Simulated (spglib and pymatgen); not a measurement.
Space group Pbca (No. 61); a = 7.9938 Å, b = 15.4935 Å, c = 8.2903 Å, α = β = γ = 90.00°

```csv
atom,site,symmetry,x,y,z
Sr,8c,1,0.2243,0.3895,0.4500
I,8c,1,0.3405,0.2967,0.1091
I,8c,1,0.0047,0.0331,0.2668
```

Task: Treat the ions as point charges Sr +2, I -1: what are the Madelung potentials and the lattice sum per formula unit?

Result: Ewald energy -20.86 eV per SrI2 (-2012 kJ/mol). Potentials: Sr (8c) -13.44 V, I (8c at 0.341, 0.297, 0.109) 7.11 V, I (8c at 0.005, 0.033, 0.267) 7.73 V (zero of potential: the cell average). This is the point-charge term alone, without repulsion, polarisation or covalency.

Coordinates from mp-23181 of the Materials Project (computed, not measured). By spglib and pymatgen, symprec 0.01 Å.
